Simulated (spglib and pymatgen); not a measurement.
```yaml
crystal:
  lattice:
    - [6.00859, 0.00000, 0.00000]
    - [0.00000, 6.82728, 0.00000]
    - [-2.34170, 0.00000, 5.16803]
  atoms:
    - { symbol: Cu, position: [0.98862, 0.37853, 0.22924] }
    - { symbol: Cu, position: [0.01138, 0.62147, 0.77076] }
    - { symbol: Cu, position: [0.01138, 0.87853, 0.27076] }
    - { symbol: Cu, position: [0.98862, 0.12147, 0.72924] }
    - { symbol: H, position: [0.30135, 0.35947, 0.00597] }
    - { symbol: H, position: [0.69865, 0.64053, 0.99403] }
    - { symbol: H, position: [0.69865, 0.85947, 0.49403] }
    - { symbol: H, position: [0.30135, 0.14053, 0.50597] }
    - { symbol: Cl, position: [0.68447, 0.40690, 0.37015] }
    - { symbol: Cl, position: [0.31553, 0.59310, 0.62985] }
    - { symbol: Cl, position: [0.31553, 0.90690, 0.12985] }
    - { symbol: Cl, position: [0.68447, 0.09310, 0.87015] }
    - { symbol: O, position: [0.12190, 0.36134, 0.94487] }
    - { symbol: O, position: [0.87810, 0.63866, 0.05513] }
    - { symbol: O, position: [0.87810, 0.86134, 0.55513] }
    - { symbol: O, position: [0.12190, 0.13866, 0.44487] }
```

Write the same structure as an XYZ file.


```xyz
16
Lattice="6.0086 0.0000 0.0000 0.0000 6.8273 0.0000 -2.3417 0.0000 5.1680" Properties=species:S:1:pos:R:3 pbc="T T T"
Cu     5.4034     2.5843     1.1847
Cu    -1.7365     4.2429     3.9833
Cu    -0.5657     5.9980     1.3993
Cu     4.2325     0.8293     3.7687
H      1.7967     2.4542     0.0309
H      1.8702     4.3731     5.1372
H      3.0410     5.8678     2.5532
H      0.6259     0.9594     2.6149
Cl     3.2459     2.7780     1.9129
Cl     0.4210     4.0493     3.2551
Cl     1.5918     6.1917     0.6711
Cl     2.0751     0.6356     4.4970
O     -1.4802     2.4670     4.8831
O      5.1470     4.3603     0.2849
O      3.9762     5.8806     2.8689
O     -0.3093     0.9467     2.2991
```

Coordinates from mp-643743 of the Materials Project (computed, not measured). Analysis: spglib and pymatgen, 0.01 Å.
